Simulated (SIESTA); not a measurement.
Worked example: self-consistent single point of CaZn2P2 (P-3m1, 5 atoms in the cell) in SIESTA.

Level of theory: GGA PBEsol, numerical atomic orbitals DZP, PseudoDojo PBEsol standard norm-conserving potentials (rewritten from UPF to PSML) (SIESTA 5.4.2).

```
CELL_PARAMETERS angstrom
      4.01543     0.00000     0.00000
     -2.00772     3.47746     0.00000
      0.00000     0.00000     6.81288
ATOMIC_POSITIONS crystal
  Ca 0.00000 0.00000 0.00000
  Zn 0.33333 0.66667 0.63328
  Zn 0.66667 0.33333 0.36672
  P  0.66667 0.33333 0.73625
  P  0.33333 0.66667 0.26375
```

Reference input (self-consistent single point, DFT, LDA PW92, numerical atomic orbitals DZP, PseudoDojo LDA standard norm-conserving potentials (rewritten from UPF to PSML)): XC.functional = LDA; XC.authors = PW92; potentials = PseudoDojo LDA standard; PAO.BasisSize = DZP; PAO.EnergyShift = 0.01 Ry; MeshCutoff = 350 Ry; kgrid.MonkhorstPack = 8 8 4; OccupationFunction = FD; ElectronicTemperature = 0.05 eV; MaxSCFIterations = 150; SCF.Mixer.Method = Pulay; SCF.Mixer.Weight = 0.25. This run's input differs from it in these lines:

```diff
@@ -1,2 +1,2 @@
-# files in the folder: Ca.psml Zn.psml P.psml (PseudoDojo LDA standard)
+# files in the folder: Ca.psml Zn.psml P.psml (PseudoDojo PBEsol standard)
 SystemName  Ca(ZnP)2
@@ -26,4 +26,4 @@
 
-XC.functional                LDA
-XC.authors                   PW92
+XC.functional                GGA
+XC.authors                   PBEsol
 PAO.BasisSize                DZP
```

The program printed (abridged):

```
        iscf     Eharris(eV)        E_KS(eV)     FreeEng(eV)     dDmax    Ef(eV) dHmax(eV)
   scf:    1   -12490.260621   -12695.890833   -12695.898708  1.353495 -0.285271 54.513224
   scf:    2   -12796.153249   -12790.837169   -12790.837169  1.355856 -2.589487  7.243319
   scf:    3   -12796.097024   -12794.419549   -12794.419549  0.164238 -2.392827  2.305598
   scf:    4   -12794.569372   -12794.535635   -12794.535635  0.037051 -2.353537  0.795142
   scf:    5   -12794.551852   -12794.545591   -12794.545591  0.026992 -2.370430  0.168843
   [... 3 lines left out ...]
   scf:    9   -12794.546272   -12794.546271   -12794.546271  0.000260 -2.400853  0.001458
   scf:   10   -12794.546271   -12794.546271   -12794.546271  0.000070 -2.400871  0.000786
   scf:   11   -12794.546271   -12794.546271   -12794.546271  0.000022 -2.400895  0.000042
   scf:   12   -12794.546271   -12794.546271   -12794.546271  0.000002 -2.400848  0.000014
SCF Convergence by DM+H criterion
max |DM_out - DM_in|         :     0.0000024609
max |H_out - H_in|      (eV) :     0.0000135198
SCF cycle converged after 12 iterations

Using DM_out to compute the final energy and forces

siesta: E_KS(eV) =           -12794.5463

siesta: E_KS - E_eggbox =    -12794.5463

siesta: Atomic forces (eV/Ang):
     1    0.000000    0.000000   -0.000000
     2    0.000279   -0.000160   -0.484489
     3   -0.000279    0.000161    0.484489
     4   -0.000267    0.000155   -0.360744
     5    0.000267   -0.000155    0.360744
   Tot    0.000000    0.000000    0.000001
   Max    0.484489
   Res    0.220565    sqrt( Sum f_i^2 / 3N )
   Max    0.484489    constrained

Stress tensor Voigt[x,y,z,yz,xz,xy] (kbar):        3.12        3.42       -4.78       -0.00        0.00        0.26
   [... lines left out ...]
siesta: FreeEng =    -12794.546271
siesta: Cell volume =         95.131740 Ang**3
siesta:          -0.58913151         10.87767355  kBar
   [... lines left out ...]
   5  5.866   1.409   0.123   1.582   1.646   1.582  -0.220  -0.227  -0.220
              0.043   0.034   0.038   0.034   0.043

mulliken: Qtot =       60.000

Mulliken Atomic Populations:
Atom #   charge [q] valence [e]  Species
     1     0.622947    9.377053  Ca
     2     0.554810   19.445190  Zn
     3     0.554810   19.445190  Zn
     4    -0.866284    5.866284  P
     5    -0.866284    5.866284  P
 Total     0.000000
```

The run converged in 12 iterations. Against the reference run the pressure goes from -2.69 to -0.06 GPa, the largest force moves little (0.482 to 0.484 eV/Å) and the gap on the mesh goes from 1.116 to 1.207 eV.

The starting cell comes from a database of computed structures (which also holds hypothetical and non-ambient phases and stackings), without a prior relaxation at this level. Values carry the incompleteness of an atom-centred basis. The basis of the alkali or alkaline-earth atoms may lack their empty d shell, which can raise the gap.
